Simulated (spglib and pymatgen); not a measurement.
Space group I4₁32 (No. 214); a = b = c = 12.505 Å, α = β = γ = 90.00°

```
atom  site  symmetry       x       y       z
----  ----  --------  ------  ------  ------
Ca     24g       ..2  0.1098  0.3598  0.1250
As      8a       .32  0.1250  0.1250  0.1250
I      24h       ..2  0.1218  0.1282  0.6250
```

Question: Do the factor-group analysis of the Γ-point phonons.

Answer: Point group 432, 28 atoms in the primitive cell, 84 modes. Γ = 2A1 + 5A2 + 7E + 12T1 + 9T2. Acoustic: T1. IR active: 11T1. Raman active: 2A1 + 7E + 9T2. Silent: 5A2. (Labels as in phonopy's character tables, standard setting.)

Question: Which tensor components does the point group allow?

Answer: 
```
Item                                                                                    Value
------------------------  -------------------------------------------------------------------
Point group                                                                               432
Centre of inversion                                                                        no
Chiral (Sohncke) group                                                                    yes
Spontaneous polarisation                                                            forbidden
Dielectric tensor                                       1 independent; non-zero ε11, ε22, ε33
Piezoelectric tensor                                                                 all zero
Elastic tensor            3 independent; non-zero C11, C12, C13, C22, C23, C33, C44, C55, C66
```

(Cartesian frame: a along x, b in the xy plane; Voigt indices.)

Structure: Materials Project mp-1214087, relaxed with DFT. Analysis: spglib and pymatgen, 0.01 Å.
